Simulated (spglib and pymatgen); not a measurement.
```yaml
crystal:
  lattice:
    - [-3.00374, 3.00374, 3.60432]
    - [3.00374, -3.00374, 3.60432]
    - [3.00374, 3.00374, -3.60432]
  atoms:
    - { symbol: K, position: [0.50000, 0.50000, 0.00000] }
    - { symbol: Ag, position: [0.75000, 0.25000, 0.50000] }
    - { symbol: Ag, position: [0.25000, 0.75000, 0.50000] }
    - { symbol: As, position: [0.00000, 0.00000, 0.00000] }
    - { symbol: O, position: [0.69443, 0.03043, 0.00000] }
    - { symbol: O, position: [0.96957, 0.96957, 0.66400] }
    - { symbol: O, position: [0.03043, 0.69443, 0.00000] }
    - { symbol: O, position: [0.30557, 0.30557, 0.33600] }
```

Q: Give the reciprocal lattice vectors (with 2π) and the volume of the Brillouin zone.

A: rows in 1/Å:
```
0.0000  1.0459  0.8716
1.0459  0.0000  0.8716
1.0459  1.0459  0.0000
```

Zone volume 1.907 Å⁻³.

Q: How many irreducible k-points remain of a Γ-centred 6×6×6 mesh, with time reversal?

A: 30 of 216.

Structure: Materials Project mp-12015, relaxed with DFT. Worked out with spglib and pymatgen to 0.01 Å.
